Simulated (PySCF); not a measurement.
Gas-phase reaction: 2 InCl + Cl2 + 2 H ⇌ 2 InHCl2

Method: PySCF energies (xtb for GFN2) plus ideal-gas RRHO corrections (1 bar). † marks an energy on the PBE0/def2-TZVP geometry and frequencies; other levels use their own. MP2 and CCSD(T) freeze the core. Open shells (unrestricted): H (multiplicity 2); the rest are closed-shell singlets. GFN2 has no spin-polarisation term. In: scalar-relativistic def2 core potential, no spin-orbit coupling. InHCl2: computed as isolated molecules; such fragments, hydroxides, amides, oligomers or adducts are transient or little studied in the gas. MP2 isn't extrapolated to the basis-set limit; its ΔH°(298 K) is -712.4 kJ in def2-SVP and -665.4 kJ in def2-TZVPP. CCSD(T) isn't extrapolated to the basis-set limit; its ΔH°(298 K) is -694.7 kJ in def2-SVP and -688.1 kJ in def2-TZVPP. The harmonic model lacks anharmonicity and excited electronic states, which grow with temperature; levels with a mode under 35 cm⁻¹ are left out. Soft modes under 120 cm⁻¹ make the harmonic entropy rough for InHCl2.

ΔH° and ΔS° at 298 K: CCSD(T)/def2-TZVPP† -688 kJ, -322 J/K; GFN2-xTB -602 kJ, -315 J/K; HF/def2-TZVP† -611 kJ, -322 J/K; MP2/def2-SVP† -712 kJ, -322 J/K.

Q: With the heat capacities included, give log10 K (1 bar) at 500, 600, 800, 1000, 2500 K from CCSD(T)/def2-TZVPP†, GFN2-xTB, HF/def2-TZVP†, MP2/def2-SVP†.

A: 
```
T (K)  CCSD(T)/def2-TZVPP†  GFN2-xTB  HF/def2-TZVP†  MP2/def2-SVP†
-----  -------------------  --------  -------------  -------------
500                   55.0      46.4           47.0           57.5
600                   43.0      35.9           36.3           45.1
800                   27.9      22.8           22.9           29.5
1000                  18.9      14.9           14.9           20.2
2500                  -2.6      -3.8           -4.2           -2.1
```
